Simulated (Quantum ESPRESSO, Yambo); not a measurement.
An input for Yambo 5.3.0 (ZnSe (Stilleite)):

```
optics
bss
bse
em1s
dipoles
rim_cut
RandQpts= 1000000
RandGvec= 1 RL
Chimod= "HARTREE"
BSKmod= "SEX"
BSEmod= "resonant"
BSSmod= "d"
BSENGexx= 1 RL
BSENGBlk= 4 Ry
% BSEQptR
 1 | 1 |
%
% BSEBands
 20 | 23 |
%
% BEnRange
 0 | 4 | eV
%
% BDmRange
 0.1 | 0.1 | eV
%
BEnSteps= 81
% BLongDir
 1 | 0 | 0 |
%
% BndsRnXs
 14 | 32 |
%
NGsBlkXs= 4 Ry
% LongDrXs
 1 | 1 | 1 |
%
% KfnQP_E
 0.749 | 1.0 | 1.0 |
%
WRbsWF
FFTGvecs= 47 Ry
```

```sh
OMP_NUM_THREADS=1 mpirun -n 4 yambo -F bse13.in -J bse13,bse12_W -C bse13 > bse13.log
```

The stored states that it reads are on a 10×10×10 mesh. Symmetry: F-43m, No. 216, cubic system. The conventional cell has a = 5.668 Å, b = 5.668 Å, c = 5.668 Å, α = 90.00°, β = 90.00°, γ = 90.00°. Nearest to Zn lie 4 Se at 2.45 Å. Nearest to Se lie 4 Zn at 2.45 Å. Farther neighbours and most contacts between anions are not listed.

Q: Estimate wall time and host memory on 4 MPI ranks of Arm Neoverse V1, shared host.

It took 1.8 min; on shared hardware allow 54 s to 3.6 min. Peak host memory was 1.8 GiB.

The kernel grows as the square of the matrix size, and full diagonalisation as its cube.

[Paths, hosts, dates, memory and timing lines, banners, echoed tables and standing remarks are left out of the program output.]

[Logs are printed without paths, hosts, clocks, repeated set-up lines and the standing remarks that a program may print on its own settings, such as how far it seeks lower states.]

[Runs of the session that timed out or met a known fault of the program may be left out.]

[Hosts, paths, dates, database ids (printed as entryN), source tags and the programs' standing remarks are cut or masked in the printed files.]

[This study's Quantum ESPRESSO runs used version 7.5.]
